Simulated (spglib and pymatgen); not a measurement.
Space group Fm-3m (No. 225); a = 8.345 Å, b = 8.345 Å, c = 8.345 Å, α = 90.00°, β = 90.00°, γ = 90.00°

```
atom  site  symmetry       x       y       z
----  ----  --------  ------  ------  ------
K       8c      -43m  0.2500  0.2500  0.2500
Li      4b      m-3m  0.5000  0.5000  0.5000
As      4a      m-3m  0.0000  0.0000  0.0000
F      24e      4m.m  0.0000  0.0000  0.2483
```

**Question.** Treat the ions as point charges K +1, Li +1, As +3, F -1: what are the Madelung potentials and the lattice sum per formula unit?

**Answer.** Ewald energy -91.89 eV per K2LiAsF6 (-8866 kJ/mol). Potentials: K (8c) -9.30 V, Li (4b) -15.12 V, As (4a) -27.60 V, F (24e) 11.21 V (zero of potential: the cell average). This is the point-charge term alone, without repulsion, polarisation or covalency.

Coordinates from mp-1111928 of the Materials Project (computed, not measured). By spglib and pymatgen, symprec 0.01 Å.
